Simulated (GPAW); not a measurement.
## 1 ML Fe on Cu(001), 3 substrate layers: from the magnetic state to anisotropy

One collinear state of 1 ML Fe on Cu(001), 3 substrate layers is converged, and its anisotropy computed from it.

Main program and level: GPAW 26.7.0; LDA; plane waves with GPAW's PAW setups, scalar-relativistic.

## Step 1: Starting point

The cell holds 4 atoms: 3 Cu and 1 Fe. Cell: a = 2.556 Å, b = 2.556 Å, c = 19.397 Å, α = 90.0°, β = 90.0°, γ = 90.0°. pseudomorphic film on the substrate's lattice, hard-sphere layer spacings, unrelaxed, 14 A of vacuum. Vacuum lies along c.

## Step 2: Self-consistent state

All later steps read the density of this run.

Contents of order1.py:

```python
import json
import numpy as np
from ase import Atoms
from ase.parallel import paropen, parprint
from gpaw import GPAW

atoms = Atoms(['Cu', 'Cu', 'Cu', 'Fe'],
    cell=[[2.556191, 0.0, 0.0],
         [0.0, 2.556191, 0.0],
         [0.0, 0.0, 19.396817]],
    scaled_positions=[[0.0, 0.0, 0.360884],
         [0.5, 0.5, 0.454069],
         [0.0, 0.0, 0.547255],
         [0.5, 0.5, 0.639116]],
    pbc=True,
    magmoms=[0.0, 0.0, 0.0, 2.8])
atoms.calc = GPAW(mode={'name': 'pw', 'ecut': 550},
    xc='LDA',
    kpts={'size': (10, 10, 1), 'gamma': True},
    occupations={'name': 'fermi-dirac', 'width': 0.05},
    convergence={'density': 1e-05, 'energy': 1e-05},
    maxiter=200,
    symmetry={'tolerance': 1e-4},
    txt='order1.txt')
e = atoms.get_potential_energy(force_consistent=True)
res = {'free_energy': e, 'energy_sigma0': atoms.get_potential_energy(), 'fermi_energy': atoms.calc.get_fermi_level()}
res['moments'] = atoms.get_magnetic_moments().tolist()
res['total'] = atoms.get_magnetic_moment()
parprint('site moments (muB):', np.round(res['moments'], 3))
parprint(f"total moment: {res['total']:.3f} muB")
parprint(f'free energy: {e:.6f} eV')
atoms.calc.write('order1.gpw')
with paropen('results.json', 'w') as f:
    json.dump(res, f)
```

Command:

```sh
> OMP_NUM_THREADS=1 mpirun -n 4 gpaw python order1.py > order1.log
```

The log of the run:

```text
site moments (muB): [-0.    -0.015  0.05   2.649]
total moment: 2.758 muB
free energy: -21.573337 eV

--- order1.txt ---
Input parameters:
  mode=PW(ecut=550),
  convergence={'density': 1e-05, 'energy': 1e-05},
  kpts=MonkhorstPack(size=(10, 10, 1), gamma=True),
  maxiter=200,
  occupations=Occupations(name='fermi-dirac', width=0.05),
  symmetry=Symmetry(tolerance=0.0001),
  xc=XC(name='LDA')

Diagonalizing LCAO Hamiltonian
Converting LCAO to pw mode
   .-----.
  /|     |
 * |     |
 | |     |
 | |     |
 | |     |
 | |     |
 | |     |
 | |     |
 | |     |
 | | Fe  |
 | |     |
 | |     |
 Cu|     |
 | | Cu  |
 | |     |
 | |     |
 Cu|     |
 | |     |
 | |     |
 | |     |
 | |     |
 | |     |
 | |     |
 | .-----.
 |/     /
 *-----*

Atoms  # Å, Bohr magnetons
|   | symbol |        x |        y |         z |    initial magnetic moments |
|---|--------|----------|----------|-----------|-----------------------------|
| 0 |     Cu | 0.000000 | 0.000000 |  7.000001 | ( 0.0000,  0.0000,  0.0000) |
| 1 |     Cu | 1.278096 | 1.278096 |  8.807493 | ( 0.0000,  0.0000,  0.0000) |
| 2 |     Cu | 0.000000 | 0.000000 | 10.615005 | ( 0.0000,  0.0000,  0.0000) |
| 3 |     Fe | 1.278096 | 1.278096 | 12.396816 | ( 0.0000,  0.0000,  2.8000) |

Unit cell  # Å
| periodic |        x |        y |         z |   lengths |    angles |
|----------|----------|----------|-----------|-----------|-----------|
|      yes | 2.556191 | 0.000000 |  0.000000 |  2.556191 | 90.000000 |
|      yes | 0.000000 | 2.556191 |  0.000000 |  2.556191 | 90.000000 |
|      yes | 0.000000 | 0.000000 | 19.396817 | 19.396817 | 90.000000 |

Number of symmetries: 8

BZ-sampling:
  Number of BZ points: 100
  Number of IBZ points: 21

  Monkhorst-Pack size: [10, 10, 1]
  Monkhorst-Pack shift: [0.05, 0.05, 0.0]

Plane wave coefficients: 3746
Cutoff: 550.0 eV

Spin-components: 2 (collinear spins)
Bands:           31
Projectors:      24
Spin-degeneracy: 1
Datatype:        complex128

Parallelization:
  kpt:    4
  domain: 1
  band:   1

Density:
  Valence electrons: 41.0
  Components: 2
  Grid points: [ 14  14 105]
  Charge: 0.0  # |e|

Potential:
  Grid points: [ 14  14 105]

[... setups left out ...]
Reference energy: -169411.230513  # eV

eigensolver:
  PPCG
  Converge bands: occupied
  niter=2

density mixing:
  MSR1-Mixer
  Pratt-step length: 0.05
  Maximum mixing coefficient: 0.75
  Old densities: 10
  SVD Regularization: 0.005
  Good broyden scale: 1.0
  Trust region scale: 1.0
  Backstep threshold: 4.0
  History deletion threshold: 6.0
  Fourier metric: weight=20.0, sigma=0.015

occupation numbers:
  Fermi-Dirac:
    width: 0.0500  # eV

poisson solver:
  ecut: 4400.0  # eV

xc functional:
  name: None

convergence criteria:
- Maximum integral of absolute [dens]ity change: 1e-05 electrons / valence electron
- Maximum [total energy] change in last 3 cyles: 1e-05 eV / valence electron
- Maximum integral of absolute [eigenst]ate change: 4e-08 eV^2 / valence electron
maximum number of iterations: 200

SCF iterations
|iter     |      energy | eigst |  dens |  magmom |
|---------|-------------|-------|-------|---------|
|iter:   1|       0s |  -31.943271 | +0.46 |       |  +2.8035|
|iter:   2|       1s |  -49.167285 | -0.04 | -0.50 |  +2.6738|
|iter:   3|       2s |  -23.640204 | -0.37 | -0.50 |  +2.6722|
|iter:   4|       3s |  -22.668211 | -1.29 | -0.98 |  +2.7138|
|iter:   5|       4s |  -22.052381 | -1.70 | -1.05 |  +2.7020|
|iter:   6|       5s |  -21.652143 | -1.54 | -1.24 |  +2.6842|
|iter:   7|       6s |  -21.610113 | -2.04 | -1.50 |  +2.6848|
|iter:   8|       7s |  -21.574713 | -2.69 | -1.60 |  +2.6944|
|iter:   9|       8s |  -21.570261 | -2.93 | -1.73 |  +2.6721|
|iter:  10|       9s |  -21.553499 | -2.87 | -1.82 |  +2.6243|
|iter:  11|      10s |  -21.557025 | -3.43 | -2.21 |  +2.6301|
|iter:  12|      11s |  -21.557459 | -3.75 | -2.27 |  +2.6407|
|iter:  13|      12s |  -21.560675 | -3.42 | -2.29 |  +2.6648|
|iter:  14|      13s |  -21.562747 | -3.31 | -2.41 |  +2.6956|
|iter:  15|      14s |  -21.563353 | -3.24 | -2.24 |  +2.7186|
|iter:  16|      15s |  -21.558779 | -3.75 | -2.29 |  +2.7301|
|iter:  17|      16s |  -21.558374 | -4.16 | -2.64 |  +2.7486|
|iter:  18|      17s |  -21.558279 | -4.85 | -3.02 |  +2.7525|
|iter:  19|      18s |  -21.558248c| -5.65 | -3.44 |  +2.7545|
|iter:  20|      19s |  -21.558237c| -6.18 | -3.66 |  +2.7559|
|iter:  21|      20s |  -21.558230c| -6.79 | -3.97 |  +2.7576|
|iter:  22|      21s |  -21.558228c| -6.90 | -4.32 |  +2.7584|
|iter:  23|      22s |  -21.558226c| -7.20 | -4.14 |  +2.7583|
|iter:  24|      23s |  -21.558225c| -8.01c| -4.79 |  +2.7584|
|iter:  25|      23s |  -21.558225c| -8.03c| -5.08c|  +2.7584|

Converged in 25 steps
Energy contributions relative to reference atoms: (reference = -169411.230513)

Energy contributions:
  Kinetic:         -30.693748
  Coulomb:          23.634718
  Zero:              0.008624
  External:          0.000000
  Xc:              -14.492708
  Entropy:          -0.030223
  Spinorbit:         0.000000
  ----------------------------
  Free energy:     -21.573337
  Extrapolated:    -21.558225

dipole moment: (-11.186522, -11.186522, 0.000950)  # |e|*Ang

Total magnetic moment: (0.000000, 0.000000, 2.758429)

Local magnetic moments
|        x |        y |         z |
|----------|----------|-----------|
| 0.000000 | 0.000000 | -0.000292 |  # Cu   0
| 0.000000 | 0.000000 | -0.015373 |  # Cu   1
| 0.000000 | 0.000000 |  0.049684 |  # Cu   2
| 0.000000 | 0.000000 |  2.649402 |  # Fe   3

Fermi level: -0.019
Eigenvalues  # (at kpt = [0.000, 0.000, 0.000])
| band index |      eig [eV] | occ [0-1] |      eig [eV] | occ [0-1] |
|------------|---------------|-----------|---------------|-----------|
|          0 |        -8.755 |     1.000 |        -8.731 |     1.000 |
|        ... |               |           |               |           |
|         15 |        -2.114 |     1.000 |        -1.570 |     1.000 |
|         16 |        -1.916 |     1.000 |        -1.570 |     1.000 |
|         17 |        -1.606 |     1.000 |        -1.471 |     1.000 |
|         18 |        -1.606 |     1.000 |        -1.257 |     1.000 |
|         19 |        -1.473 |     1.000 |        -0.538 |     1.000 |
|         20 |        -1.204 |     1.000 |        -0.042 |     0.613 |
|         21 |        -1.204 |     1.000 |         1.196 |     0.000 |
|         22 |        -0.838 |     1.000 |         1.196 |     0.000 |
|         23 |        -0.529 |     1.000 |         1.313 |     0.000 |
|         24 |         1.153 |     0.000 |         1.933 |     0.000 |
|         25 |         4.694 |     0.000 |         4.722 |     0.000 |
|         26 |         4.860 |     0.000 |         4.924 |     0.000 |
|         27 |         6.387 |     0.000 |         6.432 |     0.000 |
|         28 |         7.469 |     0.000 |         7.586 |     0.000 |
|         29 |         7.999 |     0.000 |        10.084 |     0.000 |
|         30 |        10.017 |     0.000 |        10.594 |     0.000 |

No gap
No difference between direct/indirect transitions
```

Wall time 28 s (4 MPI ranks of Intel Xeon 6975P-C (Granite Rapids), shared host); peak memory 0.92 GiB; 1.8 min of CPU time.

Spin moment in the augmentation sphere by atom:

```tsv
atom	spin moment in the augmentation sphere (μB)
Cu1	0.00
Cu2	-0.02
Cu3	0.05
Fe4	2.65
```

Numbers from this step:

```yaml
magnetization: 2.758 μB
final_state: ferromagnetic
```

After 25 cycles the largest moment stands at 2.65 μB.

## Step 3: More states at fixed density

The steps that follow sum over empty states, which the ground-state run does not converge; 38 states a spin are converged here at the frozen density and written with their wave functions.

It starts from the saved density of the lowest of the states tried.

Contents of nscf.py:

```python
from gpaw import GPAW

calc = GPAW('order1.gpw').fixed_density(
    kpts={'size': (10, 10, 1), 'gamma': True},
    nbands=42,
    convergence={'bands': 38, 'eigenstates': 1e-9},
    eigensolver='ppcg',
    parallel={'domain': 1},
    txt='nscf.txt')
calc.write('nscf.gpw', mode='all')
```

Command:

```sh
> OMP_NUM_THREADS=1 mpirun -n 4 gpaw python nscf.py > nscf.log
```

The log of the run:

```text
Input parameters:
  mode=PW(ecut=550),
  convergence={'bands': 38, 'eigenstates': 1e-09},
  eigensolver=PPCG(niter=2, min_niter=1, max_buffer_mem=209715200, blocksize=None, rr_modulo=5, include_cg=True, promote_inner_dtype=False, tolerances=None),
  gpts=array([ 14,  14, 105]),
  kpts=MonkhorstPack(size=(10, 10, 1), gamma=True),
  maxiter=200,
  nbands=42,
  occupations=Occupations(name='fermi-dirac', width=0.05),
  parallel={'domain': 1},
  symmetry=Symmetry(tolerance=0.0001),
  xc=XC(name='LDA')
```

It took 43 s on 4 MPI ranks; peak memory 1.1 GiB; 2.9 min of CPU time.

## Step 4: Energy against the direction of the moments

Spin–orbit coupling is added in the basis of the saved states for each direction of the moments. The change in the band energy is the anisotropy energy, with no new self-consistent run.

Contents of anisotropy.py:

```python
import json
import numpy as np
from ase.parallel import paropen, parprint
from gpaw import GPAW
from gpaw.spinorbit import soc_eigenstates

calc = GPAW('nscf.gpw')
angles = [[0.0, 0.0], [90.0, 0.0], [90.0, 90.0], [15.0, 0.0], [30.0, 0.0], [45.0, 0.0], [60.0, 0.0], [75.0, 0.0]]  # theta, phi in degrees
res = {'rows': []}
for scale in [1.0]:
    e0 = None
    for theta, phi in angles:
        soc = soc_eigenstates(calc, n2=38, scale=scale, theta=theta, phi=phi)
        e = soc.calculate_band_energy()
        e0 = e if e0 is None else e0
        orbital = soc.get_orbital_magnetic_moments()
        res['rows'].append([scale, theta, phi, 1000 * (e - e0), orbital.tolist()])
        parprint(f'scale {scale} theta {theta:6.1f} phi {phi:6.1f}  dE = {1000 * (e - e0):9.4f} meV  |L| =', np.round(np.linalg.norm(orbital, axis=1), 4))
with paropen('results.json', 'w') as f:
    json.dump(res, f)
```

Command:

```sh
> OMP_NUM_THREADS=1 mpirun -n 4 gpaw python anisotropy.py > anisotropy.log
```

The log of the run:

```text
scale 1.0 theta    0.0 phi    0.0  dE =    0.0000 meV  |L| = [0.001  0.0011 0.0053 0.0916]
scale 1.0 theta   90.0 phi    0.0  dE =   -0.1079 meV  |L| = [0.0003 0.0002 0.0051 0.0942]
scale 1.0 theta   90.0 phi   90.0  dE =   -0.1079 meV  |L| = [0.0003 0.0002 0.0051 0.0942]
scale 1.0 theta   15.0 phi    0.0  dE =   -0.0077 meV  |L| = [0.0009 0.0011 0.0053 0.0918]
scale 1.0 theta   30.0 phi    0.0  dE =   -0.0284 meV  |L| = [0.0008 0.001  0.0053 0.0922]
scale 1.0 theta   45.0 phi    0.0  dE =   -0.0558 meV  |L| = [0.0007 0.0008 0.0052 0.0929]
scale 1.0 theta   60.0 phi    0.0  dE =   -0.0823 meV  |L| = [0.0005 0.0006 0.0051 0.0935]
scale 1.0 theta   75.0 phi    0.0  dE =   -0.1011 meV  |L| = [0.0004 0.0003 0.0051 0.094 ]
```

Elapsed: 3.9 s, on 4 MPI ranks; peak memory 0.72 GiB; 14 s of CPU time.

Directions, in the order of the table: the normal; the first cell vector; the in-plane normal to it; 0.17 of the way from the normal to the first cell vector; 0.33 of the way from the normal to the first cell vector; 0.50 of the way from the normal to the first cell vector; 0.67 of the way from the normal to the first cell vector; 0.83 of the way from the normal to the first cell vector.

Theta from the Cartesian z axis, phi from x; spin up lies along the direction. Anisotropy, by row:

```tsv
spin-orbit scale	theta (degrees)	phi (degrees)	band energy less the first direction's (meV a cell)	orbital moment of atom 4 along the direction (μB)	sum of orbital moments along the direction (μB a cell)
1	0	0	0	0.09159	0.09674
1	90	0	-0.1079	0.09415	0.09935
1	90	90	-0.1079	0.09415	0.09935
1	15	0	-0.007697	0.09175	0.09691
1	30	0	-0.02838	0.09221	0.09738
1	45	0	-0.05582	0.09284	0.09803
1	60	0	-0.08233	0.09349	0.09869
1	75	0	-0.1011	0.09398	0.09917
```

## Step 5: Summary of results

```json
{
 "state": "ferromagnetic",
 "largest site moment": "2.65 μB",
 "spread of the directions' energies": "0.108 meV a cell",
 "easiest direction tried": "the plane normal to the layer's normal"
}
```

**Reading.** About the ferromagnetic state the directions differ by 0.108 meV a cell, with the plane normal to the layer's normal easiest. The anisotropy comes from the force theorem at a frozen potential; it needs a check on a finer mesh, and shape anisotropy is not in it.

[Logs and program files are shortened in this print: banners, set-up blocks, solver, clock and traceback lines can be left out without a mark of their own.]

[Logs are printed without paths, hosts, clocks, repeated set-up lines and the standing remarks that a program may print on its own settings, such as how far it seeks lower states.]

[Hosts, paths, dates, database ids (printed as entryN), source tags and the programs' standing remarks are cut or masked in the printed files.]

[Where a cell is said to come from a database of computed structures, the database is the Materials Project.]
